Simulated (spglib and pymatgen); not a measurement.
Space group R-3m, hexagonal axes (No. 166); a = b = 4.261 Å, c = 24.089 Å, α = β = 90.00°, γ = 120.00°

| atom | site | symmetry | x | y | z |
|---|---|---|---|---|---|
| Cs | 3a | -3m | 0.0000 | 0.0000 | 0.0000 |
| Eu | 3b | -3m | 0.0000 | 0.0000 | 0.5000 |
| S | 6c | 3m | 0.0000 | 0.0000 | 0.2279 |

Question: List the spots of the zero-order Laue zone for the beam along [100].

Answer: one of each Friedel pair, out to 0.61 1/Å (kinematic intensities, thin crystal, no double diffraction; above 0.5 % of the strongest):

```tsv
hkl	g (1/Å)	d (Å)	I (%)
003	0.125	8.030	3.1
006	0.249	4.015	37
012	0.283	3.528	21
0 1 -4	0.318	3.147	100
015	0.341	2.930	3.8
009	0.374	2.677	7.4
0 1 -7	0.397	2.517	5.0
018	0.429	2.333	48
0 1 -10	0.496	2.017	22
0 0 12	0.498	2.007	24
0 1 11	0.531	1.883	4.2
0 2 -2	0.548	1.824	7.9
024	0.567	1.764	37
0 2 -5	0.580	1.723	1.1
0 1 -13	0.604	1.656	2.4
027	0.615	1.626	2.1
```

Coordinates from mp-1076928 of the Materials Project (computed, not measured). Analysis: spglib and pymatgen, 0.01 Å.
